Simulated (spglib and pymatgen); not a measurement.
La₂MgCu₂ structure problem

Data:

```
La2MgCu2
1.0
    7.92847     0.00000     0.00000
    0.00000     7.92847     0.00000
    0.00000     0.00000     3.90802
La Mg Cu
4 2 4
Direct
  0.82786   0.32786   0.50000
  0.17214   0.67214   0.50000
  0.67214   0.82786   0.50000
  0.32786   0.17214   0.50000
  0.50000   0.50000   0.00000
  0.00000   0.00000   0.00000
  0.62042   0.12042   0.00000
  0.37958   0.87958   0.00000
  0.87958   0.62042   0.00000
  0.12042   0.37958   0.00000
```

Q: Determine the space group and list the independent atoms.

A: Tetragonal, point group 4/mmm, Pearson symbol tP10; the primitive cell holds 10 atoms. Sites, in one of the equivalent choices of origin:

Space group P4/mbm (No. 127); a = b = 7.928 Å, c = 3.908 Å, α = β = γ = 90.00°

```tsv
atom	site	symmetry	x	y	z
La	4h	m.2m	0.3279	0.1721	0.5000
Mg	2a	4/m..	0.0000	0.0000	0.0000
Cu	4g	m.2m	0.1204	0.3796	0.0000
```

Structure: Materials Project mp-11086, relaxed with DFT. Analysis: spglib and pymatgen, 0.01 Å.
